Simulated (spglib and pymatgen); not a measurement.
Simulated powder pattern, Co Kα, λ = 1.79026 Å (kinematic, ideal powder, no thermal factors, no anomalous dispersion; the 14 strongest lines at most, above 1 %, up to 2θ = 90°):

```tsv
2θ (°)	I/Imax (%)
15.05	53
18.85	60
20.02	60
23.04	39
32.23	100
32.49	56
40.04	44
42.71	52
46.14	59
46.31	56
46.46	73
47.04	84
47.08	92
68.15	43
```

### Question
To which candidate does the pattern belong?
A) Yb2Ga10Ru3, P4/mbm (No. 127), a = b = 8.9410 Å, c = 6.3782 Å, α = β = γ = 90.00°
B) YbAlGa, P6₃/mmc (No. 194), a = b = 4.5559 Å, c = 7.1523 Å, α = β = 90.00°, γ = 120.00°
C) Yb(Al2Mo)2, I4/mmm (No. 139), a = b = 6.7703 Å, c = 5.3413 Å, α = β = γ = 90.00°
D) Yb(Al5Ru)2, Cmcm (No. 63), a = 9.1367 Å, b = 10.2983 Å, c = 9.1052 Å, α = β = γ = 90.00°

### Answer
D, Yb(Al5Ru)2, Cmcm (No. 63), a = 9.1367 Å, b = 10.2983 Å, c = 9.1052 Å, α = β = γ = 90.00°

Other candidates: Yb2Ga10Ru3, DFT-relaxed, Materials Project mp-644533; YbAlGa, DFT-relaxed, Materials Project mp-1077295; Yb(Al2Mo)2, DFT-relaxed, Materials Project mp-4410.

The structure is the DFT-relaxed one (GGA, GGA+U or r2SCAN) of Materials Project entry mp-1193161. (spglib and pymatgen; tolerance 0.01 Å.)
